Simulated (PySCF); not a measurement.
Gas-phase reaction: 3 (CH₃)₃N = CH₃NH₂ + 2 C₄H₁₀ (n-butane) + N₂H₂

Method: PySCF energies plus ideal-gas RRHO corrections (1 bar). S°(298 K) at PBE0/def2-TZVP differs from the NASA 1993 table for C₄H₁₀ (n-butane) (-9 J/mol/K); whether the harmonic model or the table's entry is off was not settled. † marks an energy on the PBE0/def2-TZVP geometry and frequencies; other levels use their own. 6-31G* has spherical d functions here. All species are closed-shell singlets. B3LYP is the form with VWN-RPA correlation. The harmonic model lacks anharmonicity and excited electronic states, which grow with temperature; levels with a mode under 35 cm⁻¹ are left out. Internal rotation in (CH₃)₃N, CH₃NH₂, C₄H₁₀ (n-butane) is treated as a harmonic vibration of one conformer, which makes the entropy rough.

```
level               ΔE electronic, kJ  ΔH°(298 K), kJ  ΔS°(298 K), J/K  ΔG°(800 K), kJ
------------------  -----------------  --------------  ---------------  --------------
B3LYP/def2-TZVP†                    0              -4              196            -160
HF/6-31G*                          19              10              197            -147
M06-2X/def2-TZVP†                  40              36              196            -120
PBE/def2-SVP                       41              37              194            -117
LDA/def2-TZVP†                     94              90              196             -66
ωB97M-V/def2-TZVP†                 16              12              196            -144
ωB97X-V/def2-TZVP†                 23              19              196            -137
```
ΔH° is lowest at B3LYP/def2-TZVP† and highest at LDA/def2-TZVP†. No reference value is set beside these.
